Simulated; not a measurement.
Job for the program: R-BLYP/def2-TZVPPD on CH4O (SMILES CO). Files ending in .json are basis or fitting sets from the Basis Set Exchange.

Input for the program:
```yaml
crystal:
  periodic: [false, false, false]
  atoms:
    - {symbol: C, position_ang: [-0.34721479, 0.45845580, 4.33582318]}
    - {symbol: O, position_ang: [0.31812407, -0.61321240, 3.69172850]}
    - {symbol: H, position_ang: [0.06788734, 1.43430873, 4.05570425]}
    - {symbol: H, position_ang: [-0.20964651, 0.32535289, 5.40873550]}
    - {symbol: H, position_ang: [-1.42397492, 0.46525302, 4.12689768]}
    - {symbol: H, position_ang: [0.19964829, -0.50944753, 2.73768061]}
basis:
  gaussian:
    orbitals: def2-TZVPPD.json
hamiltonian:
  xc: {name: BLYP}
scf: {lower_state_search: off}
```

The log:

```
Functional definition: BLYP
[...]
these checks for a lower state are left out or cut short: stability, starts, cluster_reference, orbital_swaps, neighbouring_geometries, increment
integrals: 0.03 GiB planned
594 factors; their error is unknown
mean field: 0.38 GiB planned
mean field evaluation 1: about -3141.4564 eV, gradient 6.3e1 eV
mean field evaluation 2: about -3113.6779 eV, gradient 1.3e2 eV
mean field evaluation 4: about -3149.1943 eV, gradient 1.0e1 eV
mean field evaluation 8: about -3149.3961 eV, gradient 2.5e-2 eV
mean field evaluation 16: about -3149.3746 eV, gradient 1.0e-5 eV
mean field -3149.37456929 eV, -115.7373806987 hartree, gradient 2.4e-6 eV, S^2 0.000000; 0 other end points of the search recorded, 0 dependent functions left out
reference -3149.37486821 eV, -115.7373916836 hartree; 9, 9 occupied and 136, 136 virtual orbitals, 594 factors
Total energy: -3149.37486821 eV, -115.7373916836 hartree
Checks for a lower state left out: stability, starts, cluster_reference, orbital_swaps, neighbouring_geometries, increment
```

The run converged.

Cost: around 0.5 core-seconds (rough).
